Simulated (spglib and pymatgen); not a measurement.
## Gd2InPd2: a form to analyse

```
Gd2InPd2
1.0
    7.74093     0.00000     0.00000
    0.00000     7.74093     0.00000
    0.00000     0.00000     3.75462
Gd In Pd
4 2 4
Direct
  0.82575   0.32575   0.50000
  0.17425   0.67425   0.50000
  0.67425   0.82575   0.50000
  0.32575   0.17425   0.50000
  0.00000   0.00000   0.00000
  0.50000   0.50000   0.00000
  0.12822   0.37178   0.00000
  0.87178   0.62822   0.00000
  0.62822   0.12822   0.00000
  0.37178   0.87178   0.00000
```

Problem. Give the reciprocal lattice vectors (with 2π) and the volume of the Brillouin zone.

Solution. rows in 1/Å:
```
0.8117  0.0000  0.0000
0.0000  0.8117  0.0000
0.0000  0.0000  1.6735
```

Zone volume 1.103 Å⁻³.

Problem. How many irreducible k-points remain of a Γ-centred 6×6×12 mesh, with time reversal?

Solution. 70 of 432.

Structure: Materials Project mp-20654, relaxed with DFT. Analysis: spglib and pymatgen, 0.01 Å.
